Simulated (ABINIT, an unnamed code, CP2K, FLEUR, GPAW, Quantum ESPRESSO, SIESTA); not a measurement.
YIn₃ (P1, 4 atoms in the cell) computed with different codes at matched settings

Self-consistent single point.

```xyz
4
Lattice="4.6256 0.0000 0.0000 0.0000 4.6256 0.0000 0.0000 0.0000 4.6256" Properties=species:S:1:pos:R:3 pbc="T T T"
Y     -0.0266    -0.0195     0.0159
In    -0.0015     2.3033     2.2755
In     2.3330     0.0334     2.3738
In     2.3207     2.3084    -0.0396
```

All programs got the same cell, k-point mesh and kind of occupations (in the unnamed code's words: kpoints.mp_grid.grid = 4 4 4; scf.occupations.method = fermi_dirac; scf.occupations.width = 0.1 eV); potentials, basis and cutoffs are each program's usual ones.

```json
[
 {"code": "Quantum ESPRESSO", "model": "PBEsol, PseudoDojo standard norm-conserving (PBESOL) pseudopotentials", "pressure (GPa)": "-1.72", "largest force (eV/Å)": "0.304", "k-points": "36", "cutoff": "75 Ry"},
 {"code": "GPAW", "model": "PBEsol, GPAW PAW datasets PBEsol (made by gpaw-setup)", "pressure (GPa)": "-2.16", "largest force (eV/Å)": "0.296", "k-points": "36", "cutoff": "600 eV"},
 {"code": "ABINIT", "model": "PBEsol, norm-conserving pseudopotentials (PseudoDojo nc-sr-04 PBEsol standard)", "pressure (GPa)": "-1.72", "largest force (eV/Å)": "0.304", "k-points": "36", "cutoff": "980 eV"},
 {"code": "FLEUR", "model": "PBEsol, all-electron FLAPW (FLEUR), scalar-relativistic valence", "pressure (GPa)": "–", "largest force (eV/Å)": "0.304", "k-points": "36", "cutoff": "Kmax 3.8 1/bohr"},
 {"code": "unnamed code", "model": "PBEsol, PAW files made with PBE", "pressure (GPa)": "-1.80", "largest force (eV/Å)": "0.302", "k-points": "36", "cutoff": "default"},
 {"code": "CP2K", "model": "PBEsol, GPW, DZVP-MOLOPT-SR-GTH basis, GTH-PBE potentials (GTH_POTENTIALS)", "pressure (GPa)": "-1.36", "largest force (eV/Å)": "0.305", "k-points": "36", "cutoff": "grid 500 Ry"},
 {"code": "SIESTA", "model": "GGA PBEsol, numerical atomic orbitals DZP, PseudoDojo PBEsol standard norm-conserving potentials (rewritten from UPF to PSML)", "pressure (GPa)": "-1.80", "largest force (eV/Å)": "0.328", "k-points": "44", "cutoff": "grid 350 Ry"}
]
```

Size of the force on each atom (eV/Å): Sizes of forces hide their directions.

| code | Y1 | In2 | In3 | In4 |
|---|---|---|---|---|
| Quantum ESPRESSO | 0.232 | 0.125 | 0.304 | 0.179 |
| GPAW | 0.231 | 0.123 | 0.296 | 0.174 |
| ABINIT | 0.232 | 0.125 | 0.304 | 0.179 |
| FLEUR | 0.233 | 0.126 | 0.304 | 0.179 |
| unnamed code | 0.232 | 0.125 | 0.302 | 0.178 |
| CP2K | 0.235 | 0.125 | 0.305 | 0.182 |
| SIESTA | 0.233 | 0.135 | 0.328 | 0.190 |

A dash marks a value that a program does not give, or that is left out as unsure.

The spread over the programs that give each value: pressure within 0.80 GPa; largest force within 0.032 eV/Å.

The starting cell comes from a database of computed structures (which also holds hypothetical and non-ambient phases and stackings), without a prior relaxation at this level. Its atoms were displaced at random from the sites of space group no. 221. On the unnamed code's run: Without a gap this mesh is coarse (it stands for a supercell whose shortest vector is 19 Å).

Why do the programs differ, and what cannot be compared?

Differences of this kind can come from the potentials, where these differ, and from what each basis and cutoff leave unconverged. The zero of total energies and Fermi levels follows the potentials and each program's conventions, so they are not compared here. CP2K and SIESTA use small atom-centred bases, whose incompleteness enters pressures, forces and empty levels differently from a plane-wave cutoff. FLEUR treats all electrons, but the usual bases taken here (sphere radii, linearisation, local orbitals, empty states) were not tested for convergence, so the values are no reference for the others. The unnamed code's pressure is given at a fixed set of plane waves, as the other plane-wave codes print theirs. The programs reduce the same mesh by symmetry to different extents, which changes the work and not the result.

The shared mesh is coarse (it stands for a supercell whose shortest vector is 19 Å), so the values are not converged in it.

Left out of this page: Elk (not drawn, or without a comparable value).

The unnamed code is a quantum-chemistry and plane-wave program.

Keys are those of the unnamed code.
